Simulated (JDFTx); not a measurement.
An input for JDFTx (a modified build) (ZrGe(001), linear PCM (GLSSA13), water, 1 M NaF; bohr, hartree) and the course of its log:

```
lattice \
  7.3984856478 0.0000000000 0.0000000000 \
  0.0000000000 10.2286150811 0.0000000000 \
  0.0000000000 0.0000000000 42.3298651916
coords-type Lattice
ion Ge 0.7500000000 0.8748885491 -0.1427890711 0
ion Ge 0.2500000000 0.3478100000 -0.0153073660 0
ion Ge 0.7500000000 0.6521900000 0.0153073660 0
ion Ge 0.2500000000 0.1251114509 0.1427890711 0
ion Zr 0.7500000000 0.3747211771 -0.1010332655 0
ion Zr 0.2500000000 0.8691100000 -0.0557806500 0
ion Zr 0.7500000000 0.1308900000 0.0557806500 0
ion Zr 0.2500000000 0.6252788229 0.1010332655 0
ion-species pseudo/ge_pbe_v1.4.upf
ion-species pseudo/zr_pbe_v1.upf
elec-cutoff 20 100
elec-ex-corr gga-PBE
coulomb-interaction Slab 001
coulomb-truncation-embed 0 0 0
kpoint-folding 6 4 1
elec-smearing Fermi 0.01
elec-n-bands 68
target-mu -0.051082
electronic-scf nIterations 100 energyDiffThreshold 1e-07
fluid LinearPCM
pcm-variant GLSSA13
fluid-solvent H2O
fluid-cation Na+ 1
fluid-anion F- 1
fluid-minimize nIterations 400 knormThreshold 1e-12
wavefunction read f0.wfns
elec-initial-eigenvals f0.eigenvals
elec-initial-fillings read f0.fillings
fluid-initial-state f0.fluidState
dump-name f0_u0.$VAR
dump End State Ecomponents EigStats BandEigs Forces ElecDensity IonicPositions Fillings Kpoints Dtot FluidDebug BoundCharge FluidDensity
```

```
[one cycle in 5 is shown, and the last three; fluid-solver lines are left out]
	FillingsUpdate:  mu: -0.051082000  nElectrons: 108.938251
SCF: Cycle:  0   G: -558.026687881789258   dG: +3.056e+00   |Residual|: 1.749e-01   |deigs|: 8.258e-07
	FillingsUpdate:  mu: -0.051082000  nElectrons: 105.057904
SCF: Cycle:  5   G: -561.031474386174864   dG: -2.264e-02   |Residual|: 2.353e-02   |deigs|: 1.483e-03
	FillingsUpdate:  mu: -0.051082000  nElectrons: 104.497747
SCF: Cycle: 10   G: -561.093159621901918   dG: -8.058e-04   |Residual|: 4.810e-03   |deigs|: 6.342e-04
	FillingsUpdate:  mu: -0.051082000  nElectrons: 104.569919
SCF: Cycle: 15   G: -561.090727533821678   dG: -1.993e-02   |Residual|: 9.546e-03   |deigs|: 1.231e-03
	FillingsUpdate:  mu: -0.051082000  nElectrons: 105.743160
SCF: Cycle: 20   G: -560.972762217148784   dG: -6.315e-04   |Residual|: 3.463e-02   |deigs|: 1.218e-04
	FillingsUpdate:  mu: -0.051082000  nElectrons: 104.628919
SCF: Cycle: 25   G: -561.090459144548618   dG: -3.987e-03   |Residual|: 9.010e-03   |deigs|: 8.426e-04
	FillingsUpdate:  mu: -0.051082000  nElectrons: 103.689506
SCF: Cycle: 30   G: -560.844582398791886   dG: +1.371e-01   |Residual|: 4.449e-02   |deigs|: 2.161e-03
	FillingsUpdate:  mu: -0.051082000  nElectrons: 104.454967
SCF: Cycle: 35   G: -561.067399225687836   dG: -4.065e-02   |Residual|: 1.615e-02   |deigs|: 1.419e-03
	FillingsUpdate:  mu: -0.051082000  nElectrons: 104.556638
SCF: Cycle: 40   G: -561.078803690100358   dG: +5.079e-03   |Residual|: 1.372e-02   |deigs|: 3.125e-04
	FillingsUpdate:  mu: -0.051082000  nElectrons: 103.979604
SCF: Cycle: 45   G: -560.951473869377764   dG: +8.449e-02   |Residual|: 3.413e-02   |deigs|: 2.319e-03
	FillingsUpdate:  mu: -0.051082000  nElectrons: 103.338422
SCF: Cycle: 50   G: -560.630021554088216   dG: -7.146e-01   |Residual|: 6.089e-02   |deigs|: 5.643e-03
	FillingsUpdate:  mu: -0.051082000  nElectrons: 101.970605
SCF: Cycle: 55   G: -559.357787184375411   dG: -2.337e-01   |Residual|: 1.149e-01   |deigs|: 2.106e-03
	FillingsUpdate:  mu: -0.051082000  nElectrons: 106.935594
SCF: Cycle: 60   G: -560.471690003749359   dG: +5.201e-01   |Residual|: 7.895e-02   |deigs|: 6.404e-03
	FillingsUpdate:  mu: -0.051082000  nElectrons: 105.088978
SCF: Cycle: 65   G: -561.109562586960919   dG: +1.143e-03   |Residual|: 8.353e-03   |deigs|: 2.024e-03
	FillingsUpdate:  mu: -0.051082000  nElectrons: 104.784391
SCF: Cycle: 70   G: -561.103772935930692   dG: -3.433e-03   |Residual|: 7.967e-03   |deigs|: 1.850e-03
	FillingsUpdate:  mu: -0.051082000  nElectrons: 104.917112
SCF: Cycle: 75   G: -561.110627623981941   dG: -6.624e-04   |Residual|: 2.297e-03   |deigs|: 5.526e-04
	FillingsUpdate:  mu: -0.051082000  nElectrons: 105.041468
SCF: Cycle: 80   G: -561.111791056071183   dG: +1.933e-04   |Residual|: 1.042e-03   |deigs|: 4.140e-04
	FillingsUpdate:  mu: -0.051082000  nElectrons: 104.982175
SCF: Cycle: 85   G: -561.111317362402929   dG: +2.089e-05   |Residual|: 4.747e-04   |deigs|: 2.057e-04
	FillingsUpdate:  mu: -0.051082000  nElectrons: 105.018505
SCF: Cycle: 90   G: -561.111570734604015   dG: +5.815e-06   |Residual|: 5.019e-04   |deigs|: 2.836e-05
	FillingsUpdate:  mu: -0.051082000  nElectrons: 104.979283
SCF: Cycle: 95   G: -561.111288752415589   dG: +7.324e-06   |Residual|: 5.230e-04   |deigs|: 7.227e-05
	FillingsUpdate:  mu: -0.051082000  nElectrons: 105.026345
SCF: Cycle: 97   G: -561.111629826839589   dG: -1.429e-04   |Residual|: 5.752e-04   |deigs|: 7.176e-04
	FillingsUpdate:  mu: -0.051082000  nElectrons: 105.062878
SCF: Cycle: 98   G: -561.111911143290627   dG: -2.813e-04   |Residual|: 1.079e-03   |deigs|: 8.736e-04
	FillingsUpdate:  mu: -0.051082000  nElectrons: 105.066763
SCF: Cycle: 99   G: -561.111941392147401   dG: -3.025e-05   |Residual|: 1.135e-03   |deigs|: 9.412e-05
SCF: None of the convergence criteria satisfied after 100 iterations.
IonicMinimize: Iter:   0  G: -561.111941392147401  |grad|_K:  0.000e+00
IonicMinimize: Converged (|grad|_K<1.000000e-04).
```

This run gave no converged result. The electronic loop ended without meeting its threshold, so the last energy, electron count and forces aren't results.
